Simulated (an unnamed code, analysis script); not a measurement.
## NaFeAs: bilinear and biquadratic exchange by hand

Does a Heisenberg term describe NaFeAs? Work out the constants by hand from 90° and 180°, and test them at other angles.

Program: the unnamed code. Level of theory: PBEsol, PAW set soft_1 (files made for PBE). Results are calculated unless marked as measured.

## 1. Starting point

The structure is tetragonal, space group P4/nmm (No. 129). The conventional cell has a = 3.877 Å, b = 3.877 Å, c = 7.322 Å, α = 90.00°, β = 90.00°, γ = 90.00°. Nearest to Na lie 5 As at 2.94 to 3.14 Å and 4 Fe at 3.26 Å. Fe has 4 As at 2.49 Å and 4 Fe at 2.74 Å and 4 Na at 3.26 Å nearest. As has 4 Fe at 2.49 Å and 5 Na at 2.94 to 3.14 Å nearest. Farther neighbours are not listed.

As a file:

```cif
data_structure
_symmetry_space_group_name_H-M 'P4/nmm:1'
_symmetry_Int_Tables_number 129
_cell_length_a 3.8768
_cell_length_b 3.8768
_cell_length_c 7.3222
_cell_angle_alpha 90.000
_cell_angle_beta 90.000
_cell_angle_gamma 90.000
_cell_volume 110.05
loop_
_atom_site_label
_atom_site_type_symbol
_atom_site_symmetry_multiplicity
_atom_site_Wyckoff_symbol
_atom_site_fract_x
_atom_site_fract_y
_atom_site_fract_z
_atom_site_occupancy
Na1 Na 2 c 0.00000 0.50000 0.35718 1
Fe1 Fe 2 a 0.00000 0.00000 0.00000 1
As1 As 2 c 0.50000 0.00000 0.21372 1
```

The cell comes from the Materials Project, a database of computed structures, and the real compound, where it exists, may take another one.

The cell of this run holds 6 atoms, 2 of them with a starting moment; values «a cell» refer to the cell of the run in question.

## 2. One of the runs

File input.yaml:

```yaml
crystal:
  lattice:
    - [3.87676772, 0.0, 0.0]
    - [0.0, 3.87676772, 0.0]
    - [0.0, 0.0, 7.32216623]
  atoms:
    - { symbol: Na, position: [0.0, 0.5, 0.3571843] }
    - { symbol: Na, position: [0.5, 0.0, 0.6428157] }
    - { symbol: Fe, position: [0.0, 0.0, 0.0], spin: 2.21, spin_axis: [0.0, 0.0, 1.0] }
    - { symbol: Fe, position: [0.5, 0.5, 0.0], spin: 2.21, spin_axis: [0.0, 0.0, -1.0] }
    - { symbol: As, position: [0.5, 0.0, 0.21371917] }
    - { symbol: As, position: [0.0, 0.5, 0.78628083] }
kpoints:
  mp_grid: { grid: [8, 8, 5] }
hamiltonian:
  xc: pbesol
  pseudopotentials: { kind: paw, paw: { folder: soft_1 }, xc_functional: pbe }
scf:
  occupations: { method: fermi_dirac, width: 0.05 }
  max_iter: 120
  convergence: { dr2_threshold: 1.0e-08 }
  lower_state_search: "off"
basis:
  ecutwfc: 420.0
magnetization:
  noncollinear: true
magnetic_configurations:
  lock: { kind: ray, floor_fraction: 0.25 }
  seed: rotate
  angular_fan:
    site: 3
    rotation_axis: [0, 1, 0]
    angles_deg: [0, 30, 60, 90, 135, 180]
```

The run is started by

```sh
$ dft run input.yaml --threads 4 --pin off --max-ram 8192MiB --backend cpu --events-out ev --progress --plain --runs-dir out
```

Numbers of over 12 decimals in the logs are rounded to 6 here.

Output:

```text
Engine: dft, aarch64-unknown-linux-gnu
Pseudopotentials: kind: paw
Pseudopotential: Na, paw, valence charge 9, recommended cutoff 420 eV (normal), soft_1/Na.paw
Pseudopotential: Fe, paw, valence charge 16, recommended cutoff 420 eV (normal), soft_1/Fe.paw
Pseudopotential: As, paw, valence charge 15, recommended cutoff 420 eV (normal), soft_1/As.paw
Functional definition: PBEsol
[...]
fan3.30                  converged     -21476.8666374                    +8.228     6.24e-3       1.25e-2      0    0     1
  fan3.60                  converged     -21476.8409637                   +33.762     2.44e-4       3.43e-2      1    0     1
  fan3.90                  converged     -21476.8039003                   +70.795     2.57e-4       3.02e-2      1    0     1
  fan3.180                 converged     -21476.7948430                   +79.866    2.88e-16      5.76e-16      0    0     8
[key lines of the parts left out:]
SCF converged after 16 iterations
Magnetization: |M| = 0.0000 μB,  M = (-0.0000, -0.0000, +0.0000) μB
Free energy (F): -21476.874709 eV
Fermi energy:    9.275217 eV
```

Wall time 39 min (4 threads of Arm Neoverse V2, shared host); peak memory 4.4 GiB.

## 3. The energies

The batch turns atom 3 of the input (counted from 0, Fe) about y, from the antiferromagnetic reference. Energies are those of the cell, corrected to the locked directions.

| angle θ (°) | E (meV) | turned moment (μB) |
| --- | --- | --- |
| 0 | 0.00 | 2.208 |
| 30 | 8.23 | 2.162 |
| 60 | 33.76 | 2.087 |
| 90 | 70.80 | 2.003 |
| 135 | ? | 2.127 |
| 180 | 79.87 | 2.353 |

Wanted: E at 135°.

## 4. Two constants

A bilinear term goes as cos θ and a biquadratic one as cos²θ, so E(θ) = A (1 − cos θ) + B sin²θ. At 180° the sine vanishes: A = E(180°)/2 = 79.87/2 = 39.935 meV. At 90°, E = A + B, so B = 70.80 − (39.935) = 30.865 meV.

| θ (°) | from A and B (meV) | computed (meV) |
| --- | --- | --- |
| 30 | 13.07 | 8.23 |
| 60 | 43.12 | 33.76 |

At 135°: 39.935 × 1.7071 + (30.865) × 0.5000 = 83.61 meV.

## 5. Results

- A: 39.9 meV
- B: 30.9 meV
- predicted at 135°: 83.6 meV
- computed at 135°: 94.5 meV

The two constants predict 83.61 meV, and the batch gave 94.51 meV, so the form fails there. The form misses at 30° and 60°, so two constants do not describe this curve well. |B| is 77 % of |A|, so a Heisenberg term alone is not enough. A > 0: the reference is the lower of the two collinear ends. With two magnetic atoms a cell and E = −Σ J e·e over ordered pairs, A = 2 s J_sum with s = -1 for the reference, so the couplings of one atom to all images of the other sum to -20.0 meV. Couplings of the turned atom to its own images don't enter, and spin–orbit coupling is switched off. The reference is the best of 2 collinear starts, and the real order can be another. The moment changes along the turn, so A and B also hold that change. Energies are free energies at a smearing of 0.05 eV, and with partly filled levels differences shift, at times strongly, as the smearing goes to zero. In doubt: the program's search for lower states was switched off, so a lower magnetic state than those reached may exist.

[Logs and program files are shortened in this print: banners, set-up blocks, solver, clock and traceback lines can be left out without a mark of their own.]

[Logs are printed without paths, hosts, clocks, repeated set-up lines and the standing remarks that a program may print on its own settings, such as how far it seeks lower states.]

[Hosts, paths, dates, database ids (printed as entryN), source tags and the programs' standing remarks are cut or masked in the printed files.]
